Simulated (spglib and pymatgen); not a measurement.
SrAl9Co2 in P6/mmm

Space group P6/mmm (No. 191); a = b = 7.8430 Å, c = 3.8974 Å, α = β = 90.00°, γ = 120.00°

```tsv
atom	site	symmetry	x	y	z
Sr	1a	6/mmm	0.0000	0.0000	0.0000
Al	3f	mmm	0.0000	0.5000	0.0000
Al	6m	mm2	0.2153	0.4306	0.5000
Co	2c	-6m2	0.3333	0.6667	0.0000
```

All Sr atoms are moved by 0.15 Å along [111], the rest is kept.

Task: What space group results, and how do the sites split?

Result: Monoclinic, point group m (order 2, from 24), Pearson symbol mS24. Geometry alone; nothing is said of energy. Sites in one of the equivalent settings:

Space group Cm (No. 8); a = 7.843 Å, b = 13.584 Å, c = 3.897 Å, α = β = γ = 90.00°

```json
[
 {"atom": "Sr", "site": "2a", "symmetry": "m", "x": "0.0171", "y": "0.0000", "z": "0.0171"},
 {"atom": "Al", "site": "4b", "symmetry": "1", "x": "0.2500", "y": "0.2500", "z": "0.0000"},
 {"atom": "Al", "site": "2a", "symmetry": "m", "x": "0.0000", "y": "0.5000", "z": "0.0000"},
 {"atom": "Al", "site": "4b", "symmetry": "1", "x": "0.3230", "y": "0.1077", "z": "0.5000"},
 {"atom": "Al", "site": "4b", "symmetry": "1", "x": "0.1770", "y": "0.3923", "z": "0.5000"},
 {"atom": "Al", "site": "4b", "symmetry": "1", "x": "0.5000", "y": "0.2847", "z": "0.5000"},
 {"atom": "Co", "site": "4b", "symmetry": "1", "x": "0.0000", "y": "0.3333", "z": "0.0000"}
]
```

The structure is the DFT-relaxed one (GGA, GGA+U or r2SCAN) of Materials Project entry mp-16491. By spglib and pymatgen, symprec 0.01 Å.
